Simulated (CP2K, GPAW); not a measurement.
A CP2K input for a self-consistent single point of KSrCO₃F (P1, 7 atoms in the cell) (DFT LDA (Pade form), GPW, DZVP-MOLOPT-SR-GTH basis, GTH-PADE potentials (GTH_POTENTIALS)):

```
&GLOBAL
  PROJECT bulk
  RUN_TYPE ENERGY_FORCE
  PRINT_LEVEL LOW
&END GLOBAL
&FORCE_EVAL
  METHOD Quickstep
  STRESS_TENSOR ANALYTICAL
  &DFT
    BASIS_SET_FILE_NAME BASIS_MOLOPT
    POTENTIAL_FILE_NAME GTH_POTENTIALS
    &QS
      METHOD GPW
      EPS_DEFAULT 1E-10
    &END QS
    &MGRID
      CUTOFF 550
      REL_CUTOFF 50
      NGRIDS 5
    &END MGRID
    &SCF
      SCF_GUESS ATOMIC
      EPS_SCF 1E-6
      MAX_SCF 100
      ADDED_MOS 9
      &DIAGONALIZATION
        ALGORITHM STANDARD
      &END DIAGONALIZATION
      &MIXING
        METHOD BROYDEN_MIXING
        ALPHA 0.2
        NBUFFER 8
      &END MIXING
      &SMEAR ON
        METHOD FERMI_DIRAC
        ELECTRONIC_TEMPERATURE [K] 232.09
      &END SMEAR
    &END SCF
    &KPOINTS
      SCHEME MONKHORST-PACK 4 4 4
      GAMMA_CENTERED T
    &END KPOINTS
    &XC
      &XC_FUNCTIONAL PADE
      &END XC_FUNCTIONAL
    &END XC
    &PRINT
      &MO
        EIGENVALUES T
        OCCUPATION_NUMBERS T
        NDIGITS 8
        FILENAME mo
        &EACH
          QS_SCF 0
        &END EACH
        ADD_LAST NUMERIC
      &END MO
      &MULLIKEN OFF
      &END MULLIKEN
    &END PRINT
  &END DFT
  &SUBSYS
    &CELL
      A 5.20797500 0.00000000 0.00000000
      B -2.60398700 4.51023800 0.00000000
      C 0.00000000 0.00000000 4.67106200
      PERIODIC XYZ
    &END CELL
    &COORD
      K        2.55650396     1.52734249     0.00577343
      Sr      -0.01091819     2.96742540     2.36555659
      C        0.03748960    -0.03776422     2.30664515
      O        2.64733384     3.25452460     2.31917761
      O        4.11756832     0.60810186     2.33565245
      O        1.11781639     0.67572837     2.31108733
      F       -0.04983738     3.03193984     0.03376244
    &END COORD
    &KIND K
      BASIS_SET DZVP-MOLOPT-SR-GTH-q9
      POTENTIAL GTH-PADE-q9
    &END KIND
    &KIND Sr
      BASIS_SET DZVP-MOLOPT-SR-GTH-q10
      POTENTIAL GTH-PADE-q10
    &END KIND
    &KIND C
      BASIS_SET DZVP-MOLOPT-SR-GTH-q4
      POTENTIAL GTH-PADE-q4
    &END KIND
    &KIND O
      BASIS_SET DZVP-MOLOPT-SR-GTH-q6
      POTENTIAL GTH-PADE-q6
    &END KIND
    &KIND F
      BASIS_SET DZVP-MOLOPT-SR-GTH-q7
      POTENTIAL GTH-PADE-q7
    &END KIND
  &END SUBSYS
  &PRINT
    &FORCES ON
    &END FORCES
    &STRESS_TENSOR ON
    &END STRESS_TENSOR
  &END PRINT
&END FORCE_EVAL
```

Task: Write the same calculation as an input for GPAW.

Result: One input that does it (others would too):

```python
from ase import Atoms
from ase.units import GPa
from gpaw import GPAW

atoms = Atoms(['K', 'Sr', 'C', 'O', 'O', 'O', 'F'],
              cell=[[5.207975, 0.000000, 0.000000],
                    [-2.603987, 4.510238, 0.000000],
                    [0.000000, 0.000000, 4.671062]],
              scaled_positions=[[0.660202, 0.338639, 0.001236],
                                [0.326869, 0.657931, 0.506428],
                                [0.003012, -0.008373, 0.493816],
                                [0.869116, 0.721586, 0.496499],
                                [0.858041, 0.134827, 0.500026],
                                [0.289546, 0.149821, 0.494767],
                                [0.326548, 0.672235, 0.007228]],
              pbc=True)

calc = GPAW(mode={'name': 'pw', 'ecut': 900},
            xc='LDA',
            kpts={'size': (4, 4, 4), 'gamma': True},
            occupations={'name': 'fermi-dirac', 'width': 0.02},
            nbands=-4,
            convergence={'bands': -2},
            symmetry={'symmorphic': False, 'tolerance': 0.0005},
            maxiter=150)

atoms.calc = calc

energy = atoms.get_potential_energy()
print('Energy (eV):', round(energy, 6))
forces = atoms.get_forces()
print('Forces (eV/Ang):')
print(forces.round(5))
stress = atoms.get_stress()
print('Stress (GPa, Voigt):', (stress / GPa).round(4))
```

Basis, cutoffs, solver keys and any potentials are the target program's own. This input uses DFT LDA (Perdew-Wang 92), plane waves, GPAW PAW datasets LDA (gpaw-data 1.0.1). LDA parametrisations can differ slightly between programs.

The starting cell comes from a database of computed structures (which also holds hypothetical and non-ambient phases and stackings), without a prior relaxation at this level. Its atoms were displaced at random from the sites of space group no. 187. For this run, on top of that: lattice scaled by 0.98.
